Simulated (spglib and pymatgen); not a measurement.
# NaOsO$_{3}$: one structure

NaOsO3: trigonal, a = 5.3849 Å, b = 5.3849 Å, c = 13.1341 Å, α = 90.00°, β = 90.00°, γ = 120.00°.

### Question
Give the spacings of the planes (-1 -2 3) and (1 -2 2) and the angle between them.

### Answer
d(-1 -2 3) = 1.635 Å, d(1 -2 2) = 2.491 Å, angle between normals 45.3°; both lie in the zone [254].

### Question
Give the spacings of the planes (2 -1 2) and (1 1 -2) and the angle between them.

### Answer
d(2 -1 2) = 2.491 Å, d(1 1 -2) = 2.491 Å, angle between normals 73.5°; both lie in the zone [021].

### Question
Compute d for (-2 -1 3) and (0 3 -2) and their interplanar angle.

### Answer
d(-2 -1 3) = 1.635 Å, d(0 3 -2) = 1.513 Å, angle between normals 140.2°; both lie in the zone [-7 -4 -6].

The structure is the DFT-relaxed one (GGA, GGA+U or r2SCAN) of Materials Project entry mp-998624. Worked out with spglib and pymatgen to 0.01 Å.
